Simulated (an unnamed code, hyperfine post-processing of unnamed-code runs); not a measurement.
# Li2MnPO5: paramagnetic NMR shifts, part 2 of 2

Aim: the shifts that the unpaired electrons of Mn give to the NMR lines of 7Li, 31P and 17O in Li2MnPO5 at 330 K.

DFT, r2SCAN, plane-wave PAW, default files, collinear spin, scalar-relativistic.

So far. Step 2 (All moments parallel): Spin density in the bc plane of the conventional cell at fractional x = 0.000, with atoms of Mn and P and O within 0.2 Å of it.

## 3. Spin flips

Above the ordering point the moments are not free: their couplings set the Weiss constant, which scales every shift. Reversing one ion measures these couplings, and shows at once how much of each shift that ion sends.

File input.yaml:

```yaml
crystal:
  lattice:
    - [3.9048526804, -3.8740660014, 0.0]
    - [3.9048526804, 3.8740660014, 0.0]
    - [-3.2040140247, 0.0, 6.3515956601]
  atoms:
    - { symbol: Mn, position: [0.0, 0.0, 0.5], spin: -3.3 }
    - { symbol: Mn, position: [0.0, 0.0, 0.0], spin: 3.3 }
    - { symbol: P, position: [0.6310619401, 0.3689380599, 0.25] }
    - { symbol: P, position: [0.3689380599, 0.6310619401, 0.75] }
    - { symbol: O, position: [0.7712614728, 0.2708989036, 0.0840031882] }
    - { symbol: O, position: [0.6972348645, 0.6614564543, 0.3488564864] }
    - { symbol: O, position: [0.087811844, 0.912188156, 0.25] }
    - { symbol: O, position: [0.2708989036, 0.7712614728, 0.5840031882] }
    - { symbol: O, position: [0.3385435457, 0.3027651355, 0.1511435136] }
    - { symbol: O, position: [0.6614564543, 0.6972348645, 0.8488564864] }
    - { symbol: O, position: [0.7291010964, 0.2287385272, 0.4159968118] }
    - { symbol: O, position: [0.912188156, 0.087811844, 0.75] }
    - { symbol: O, position: [0.3027651355, 0.3385435457, 0.6511435136] }
    - { symbol: O, position: [0.2287385272, 0.7291010964, 0.9159968118] }
    - { symbol: Li, position: [0.106410565, 0.5523120577, 0.2458709311] }
    - { symbol: Li, position: [0.5523120577, 0.106410565, 0.7458709311] }
    - { symbol: Li, position: [0.4476879423, 0.893589435, 0.2541290689] }
    - { symbol: Li, position: [0.893589435, 0.4476879423, 0.7541290689] }
magnetization:
  spin_polarized: true
kpoints:
  mp_grid: { grid: [4, 4, 3] }
scf:
  lower_state_search: "off"
  occupations: { method: fermi_dirac, width: 0.02 }
hamiltonian:
  xc: r2scan
output:
  efg:
    contact_densities: true
    quadrupole_moments_barn: { Mn: 0.33, O: -0.02558, Li: -0.0401 }
  forces: false
```

Command:

```bash
$ dft run input.yaml --threads 4 --pin off --max-ram 16384MiB --backend cpu --events-out ev --progress --plain --runs-dir out
```

The log of the run:

```text
[a pick of lines, long numbers rounded; other set-up, energy and force rows are left out]
[...]
atom   1  Mn V_zz =    -1.772012   η = 0.7941   by run symmetry: allowed   C_q = -14.1395 MHz
[...]
atom   2  Mn V_zz =    -1.772014   η = 0.7941   by run symmetry: allowed   C_q = -14.1395 MHz
[...]
atom   3  P  V_zz =    +2.103900   η = 0.5628   by run symmetry: allowed
[...]
atom   4  P  V_zz =    +2.103900   η = 0.5628   by run symmetry: allowed
[...]
atom   5  O  V_zz =    +9.657136   η = 0.1049   by run symmetry: allowed   C_q = -5.9731 MHz
[...]
atom   6  O  V_zz =    +9.449038   η = 0.2802   by run symmetry: allowed   C_q = -5.8444 MHz
[...]
atom   7  O  V_zz =    +7.538600   η = 0.4706   by run symmetry: allowed   C_q = -4.6628 MHz
[...]
atom   8  O  V_zz =    +9.657136   η = 0.1049   by run symmetry: allowed   C_q = -5.9731 MHz
[...]
atom   9  O  V_zz =    +9.449038   η = 0.2802   by run symmetry: allowed   C_q = -5.8444 MHz
[...]
atom  10  O  V_zz =    +9.449038   η = 0.2802   by run symmetry: allowed   C_q = -5.8444 MHz
[...]
atom  11  O  V_zz =    +9.657136   η = 0.1049   by run symmetry: allowed   C_q = -5.9731 MHz
[...]
atom  12  O  V_zz =    +7.538600   η = 0.4706   by run symmetry: allowed   C_q = -4.6628 MHz
[...]
atom  13  O  V_zz =    +9.449038   η = 0.2802   by run symmetry: allowed   C_q = -5.8444 MHz
[...]
atom  14  O  V_zz =    +9.657136   η = 0.1049   by run symmetry: allowed   C_q = -5.9731 MHz
[...]
atom  15  Li V_zz =    -0.209186   η = 0.4846   by run symmetry: allowed   C_q = +0.2028 MHz
[...]
atom  16  Li V_zz =    -0.209186   η = 0.4846   by run symmetry: allowed   C_q = +0.2028 MHz
[...]
atom  17  Li V_zz =    -0.209186   η = 0.4846   by run symmetry: allowed   C_q = +0.2028 MHz
[...]
atom  18  Li V_zz =    -0.209186   η = 0.4846   by run symmetry: allowed   C_q = +0.2028 MHz
[...]
```

Run time: 32 s. Hardware: 4 threads of Intel Xeon Platinum 8488C (Sapphire Rapids), shared host; peak memory 1.7 GiB.

The parallel state has -15848.7802 eV at zero smearing. Each flip reverses one ion with all its periodic images. It gives an energy and, by half the change of the contact field, the share of that set of ions in each shift at 330 K (ppm; atoms of one site can get unlike shares):

```
atom reversed  energy (eV)  change (meV)         Li     P        O(1)          O(2)  O(3)
          Mn1  -15848.7740           6.2  -33 / 172  7530  2.5 / 7280  1570 / 23800  2120
```

In mean-field theory Θ = ΔE (S + 1) / (6 S k_B): Θ = 18 K. Couplings between an ion and its own images are missing, but in this cell they lie beyond the nearest magnetic neighbours. Θ = 0 is used for the shifts.

## 4. Cost against result

Spin transfer to the ligands hangs on how far the functional delocalises the open shell, so other levels show how much the fields depend on it.

Contact fields (T) with all moments parallel; times on 4 threads of Intel Xeon Platinum 8488C (Sapphire Rapids), shared host. Each level takes the cutoff that its files ask for.

```
            level  moment (μB)  time      Li     P   O(1)  O(2)    O(3)
           r2SCAN         8.00  28 s  0.0341  3.70   1.79  6.24    1.04
PBEsol +U Mn 3 eV         8.00  12 s  0.0504  3.42  0.907  5.25  -0.441
   LDA +U Mn 3 eV         8.00  14 s  0.0533  3.31  0.784  5.23  -0.761
```

## 5. Scaling to the paramagnet

The shift is δ = B · g μB (S + 1) / (3 k_B (T − Θ)) with g = 2; at 330 K and Θ = 0 K one tesla gives 4071 ppm. The anisotropy is a sum over point dipoles on the Mn ions, scaled alike; on atoms bound to Mn, spin in their own p shell adds an anisotropy that this leaves out.

```
site  nucleus  δ_iso (ppm)  with the calculated Θ  reduced anisotropy (ppm)  asymmetry
  Li      7Li          139                    147                      2130       0.41
   P      31P        15100                  15900                      -557       0.29
O(1)      17O         7280                   7700                      3360       0.07
O(2)      17O        25400                  26900                      2440       0.05
O(3)      17O         4250                   4490                      6940       0.24
```

The reduced anisotropy is δ_zz − δ_iso, with zz the principal value farthest from δ_iso. The Weiss constant adds its own doubt: exchange couplings from semilocal functionals can miss even their sign, and a Θ lower by 100 K would lower every shift by 23 %.

7Li MAS at 4.7 T (77.8 MHz), 30 kHz, 330 K; contact and dipolar shift alone, no orbital or quadrupolar part; lines under 1.5 % of the strongest are left out. NMR lines, with heights relative to the strongest:

```
position (ppm)      label  intensity
       -1790.0      Li -5        3.8
       -1404.2      Li -4         15
       -1018.5      Li -3         45
        -632.8      Li -2        100
        -247.1      Li -1         81
         138.6  Li centre         61
         524.4      Li +1         28
         910.1      Li +2         42
        1295.8      Li +3         45
        1681.5      Li +4         32
        2067.2      Li +5         16
        2452.9      Li +6        5.5
        2838.7      Li +7        1.6
```

31P MAS at 4.7 T (81.1 MHz), 30 kHz, 330 K; contact and dipolar shift alone, no orbital or quadrupolar part; lines under 1.5 % of the strongest are left out. Lines of the NMR spectrum (strongest = 100):

```
position (ppm)     label  intensity
       14313.3      P -2        4.7
       14683.3      P -1         14
       15053.3  P centre        100
       15423.3      P +1         21
       15793.3      P +2        1.6
```

## 6. What came out

| Quantity | Value |
| --- | --- |
| spin of Mn | 2.00 |
| Weiss constant, mean field (rough, not used) | 18 K |
| 7Li contact shift at 330 K, Θ = 0 K | 139 ppm |
| 31P contact shift at 330 K, Θ = 0 K | 15100 ppm |
| 17O contact shift at 330 K, Θ = 0 K | 7280, 25400, 4250 ppm |

What this shows: At 330 K the Mn moments shift 7Li on Li by 139 ppm, 31P on P by 15100 ppm, 17O on O(1) by 7280 ppm, 17O on O(2) by 25400 ppm and 17O on O(3) by 4250 ppm, scaled with a pure Curie law. No measured Weiss constant is at hand, and the one from single flips is too rough to scale with, so the shifts are given for a pure Curie law; each 30 K of Θ would move them by about 9 %. The calculated Θ of 18 K would multiply them by 1.06. Over the levels shown that keep the moment, the field at Li runs from 0.0341 T (r2SCAN) to 0.0533 T (LDA +U Mn 3 eV); among the sites in the table it changes sign at O(3). On O(3) the levels differ even in sign, so neither size nor sign of that shift is settled. 1 further run of this session (trial settings, or flips that did not finish) is not shown. All this holds only well above the ordering temperature and the strongest exchange, neither of which is computed. The orbital (chemical) shift and the pseudocontact shift from g anisotropy are not included. For anions bound to the magnetic ion the point-dipole anisotropy lacks the spin in their own p orbitals, and their lines are broad and relax fast. The dipole sum is for a spherical crystallite; bulk susceptibility, which broadens real lines, and quadrupolar couplings are left out.

[Logs are printed without paths, hosts, clocks, repeated set-up lines and the standing remarks that a program may print on its own settings, such as how far it seeks lower states.]

[Hosts, paths, dates, database ids (printed as entryN), source tags and the programs' standing remarks are cut or masked in the printed files.]
